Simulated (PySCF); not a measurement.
Gas-phase reaction: 4 GeH2 + 2 F2 → GeF4 + Ge3H8

Method: PySCF energies plus ideal-gas RRHO corrections (1 bar). † marks an energy on the PBE0/def2-TZVP geometry and frequencies; other levels use their own. 6-31G* has spherical d functions here. All species are closed-shell singlets. Ge: all electrons, no relativistic terms. GeH2: computed as isolated molecules; such fragments, hydroxides, amides, oligomers or adducts are transient or little studied in the gas.

ωB97X-V/def2-TZVP† gives ΔH°(298 K) = -2022 kJ.

Question: What do PBE0/def2-QZVP†, PBE0/def2-TZVP, HF/6-31G* give?

Answer: PBE0/def2-QZVP†: -2010 kJ; PBE0/def2-TZVP: -2001 kJ; HF/6-31G*: -1962 kJ. For scale, ΔH°(298 K) is -2022 kJ at this level, -1970 kJ at ωB97M-V/def2-TZVP†, and runs from -2163 to -1789 kJ over the 18 levels computed.
